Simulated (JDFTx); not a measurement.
An input for JDFTx (a modified build) (ScZn(100), linear PCM (GLSSA13), water, 1 M KF; bohr, hartree) and the course of its log:

```
lattice \
  6.3003846940 0.0000000000 0.0000000000 \
  0.0000000000 6.3003846940 0.0000000000 \
  0.0000000000 0.0000000000 42.8967830290
coords-type Lattice
ion Sc 0.0000000000 0.0000000000 -0.1446978723 0
ion Sc 0.0000000000 0.0000000000 0.0000000000 0
ion Sc 0.0000000000 0.0000000000 0.1446978723 0
ion Zn 0.5000000000 0.5000000000 -0.0734365640 0
ion Zn 0.5000000000 0.5000000000 0.0734365640 0
ion-species pseudo/sc_pbe_v1.upf
ion-species pseudo/zn_pbe_v1.upf
elec-cutoff 20 100
elec-ex-corr gga-PBE
coulomb-interaction Slab 001
coulomb-truncation-embed 0 0 0
kpoint-folding 6 6 1
elec-smearing Fermi 0.01
elec-n-bands 49
electronic-scf nIterations 100 energyDiffThreshold 1e-08
fluid LinearPCM
pcm-variant GLSSA13
fluid-solvent H2O
fluid-cation K+ 1
fluid-anion F- 1
fluid-minimize nIterations 400 knormThreshold 1e-12
wavefunction read vac.wfns
elec-initial-eigenvals vac.eigenvals
dump-name f0.$VAR
dump End State Ecomponents EigStats BandEigs Forces ElecDensity IonicPositions Fillings Kpoints Dtot FluidDebug BoundCharge FluidDensity
```

```
[one cycle in 5 is shown, and the last three; fluid-solver lines are left out]
	FillingsUpdate:  mu: -0.108757290  nElectrons: 73.000000
SCF: Cycle:  0   F: -602.104292931231043   dF: -6.562e-04   |Residual|: 6.417e-03   |deigs|: 1.647e-04
	FillingsUpdate:  mu: -0.084990035  nElectrons: 73.000000
SCF: Cycle:  5   F: -602.109024191579692   dF: +2.706e-04   |Residual|: 4.058e-03   |deigs|: 2.644e-03
	FillingsUpdate:  mu: -0.063502931  nElectrons: 73.000000
SCF: Cycle: 10   F: -602.113231831812072   dF: -1.282e-03   |Residual|: 6.608e-03   |deigs|: 9.864e-03
	FillingsUpdate:  mu: -0.027507188  nElectrons: 73.000000
SCF: Cycle: 15   F: -602.012329847834735   dF: -1.790e-01   |Residual|: 3.762e-02   |deigs|: 1.304e-02
	FillingsUpdate:  mu: -0.078863235  nElectrons: 73.000000
SCF: Cycle: 20   F: -602.109925978092406   dF: -1.053e-03   |Residual|: 6.331e-03   |deigs|: 4.579e-03
	FillingsUpdate:  mu: -0.019528299  nElectrons: 73.000000
SCF: Cycle: 25   F: -601.906884541376598   dF: +2.035e-01   |Residual|: 5.260e-02   |deigs|: 3.774e-02
	FillingsUpdate:  mu: -0.100047333  nElectrons: 73.000000
SCF: Cycle: 30   F: -602.105724667739310   dF: -1.442e-01   |Residual|: 6.212e-03   |deigs|: 8.096e-02
	FillingsUpdate:  mu: -0.066441076  nElectrons: 73.000000
SCF: Cycle: 35   F: -602.112344959885718   dF: +4.596e-04   |Residual|: 5.352e-03   |deigs|: 2.464e-03
	FillingsUpdate:  mu: -0.054917929  nElectrons: 73.000000
SCF: Cycle: 40   F: -602.104321674760172   dF: +3.090e-04   |Residual|: 1.681e-02   |deigs|: 4.200e-03
	FillingsUpdate:  mu: -0.038811272  nElectrons: 73.000000
SCF: Cycle: 45   F: -602.096182441292058   dF: +3.245e-03   |Residual|: 2.081e-02   |deigs|: 4.789e-03
	FillingsUpdate:  mu: -0.069689267  nElectrons: 73.000000
SCF: Cycle: 50   F: -602.111785818219914   dF: +1.057e-03   |Residual|: 5.671e-03   |deigs|: 3.583e-03
	FillingsUpdate:  mu: -0.052763190  nElectrons: 73.000000
SCF: Cycle: 55   F: -602.113329944556313   dF: +4.598e-04   |Residual|: 5.975e-03   |deigs|: 3.405e-03
	FillingsUpdate:  mu: -0.047358903  nElectrons: 73.000000
SCF: Cycle: 60   F: -602.110097370062817   dF: +6.250e-04   |Residual|: 1.115e-02   |deigs|: 4.393e-04
	FillingsUpdate:  mu: -0.054314522  nElectrons: 73.000000
SCF: Cycle: 65   F: -602.114556670067827   dF: +9.450e-05   |Residual|: 5.189e-03   |deigs|: 5.785e-03
	FillingsUpdate:  mu: -0.039474778  nElectrons: 73.000000
SCF: Cycle: 70   F: -602.109489717468136   dF: -3.501e-04   |Residual|: 1.148e-02   |deigs|: 1.090e-03
	FillingsUpdate:  mu: -0.046631496  nElectrons: 73.000000
SCF: Cycle: 75   F: -602.110550702697765   dF: +8.459e-04   |Residual|: 1.201e-02   |deigs|: 1.160e-02
	FillingsUpdate:  mu: -0.047984368  nElectrons: 73.000000
SCF: Cycle: 80   F: -602.110317905038755   dF: +4.590e-04   |Residual|: 1.107e-02   |deigs|: 2.108e-03
	FillingsUpdate:  mu: -0.036570353  nElectrons: 73.000000
SCF: Cycle: 85   F: -602.090621932804083   dF: +2.231e-02   |Residual|: 2.188e-02   |deigs|: 1.783e-02
	FillingsUpdate:  mu: -0.060534215  nElectrons: 73.000000
SCF: Cycle: 90   F: -602.115550616295536   dF: -3.812e-03   |Residual|: 5.696e-03   |deigs|: 8.287e-03
	FillingsUpdate:  mu: -0.048700951  nElectrons: 73.000000
SCF: Cycle: 95   F: -602.112352494911875   dF: +5.229e-04   |Residual|: 1.087e-02   |deigs|: 1.053e-03
	FillingsUpdate:  mu: -0.036212830  nElectrons: 73.000000
SCF: Cycle: 97   F: -602.096427812379375   dF: +1.436e-02   |Residual|: 2.038e-02   |deigs|: 1.064e-02
	FillingsUpdate:  mu: -0.030360384  nElectrons: 73.000000
SCF: Cycle: 98   F: -602.086745748165299   dF: +9.682e-03   |Residual|: 2.489e-02   |deigs|: 6.114e-03
	FillingsUpdate:  mu: -0.024674539  nElectrons: 73.000000
SCF: Cycle: 99   F: -602.067654386694016   dF: +1.909e-02   |Residual|: 3.202e-02   |deigs|: 6.162e-03
SCF: None of the convergence criteria satisfied after 100 iterations.
IonicMinimize: Iter:   0  F: -602.067654386694016  |grad|_K:  0.000e+00
IonicMinimize: Converged (|grad|_K<1.000000e-04).
```

This run gave no converged result. The electronic loop ended without meeting its threshold, so the last energy, levels and forces aren't results.
